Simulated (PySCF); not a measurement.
Gas-phase reaction: InH + 2 HF ⇌ InH3 + 2 F

Computed with PySCF and rigid-rotor harmonic-oscillator thermochemistry at 1 bar. † marks an energy on the PBE0/def2-TZVP geometry and frequencies; other levels use their own. MP2 freezes the core. Open shells (unrestricted): F (multiplicity 2); the rest are closed-shell singlets. Spin-orbit splitting is ignored; it lowers the true energy and changes the entropy of F. In: scalar-relativistic def2 core potential, no spin-orbit coupling. InH, InH3: computed as isolated molecules; such fragments, hydroxides, amides, oligomers or adducts are transient or little studied in the gas. MP2 isn't extrapolated to the basis-set limit.

LDA/def2-TZVP† gives ΔH°(298 K) = 804 kJ.

Q: What do HF/def2-TZVP†, MP2/def2-SVP†, PBE0/def2-TZVP give?

A: HF/def2-TZVP†: 420 kJ; MP2/def2-SVP†: 655 kJ; PBE0/def2-TZVP: 659 kJ. For scale, ΔH°(298 K) is 804 kJ at this level, 661 kJ at ωB97M-V/def2-TZVP†, and runs from 420 to 804 kJ over the 18 levels computed.
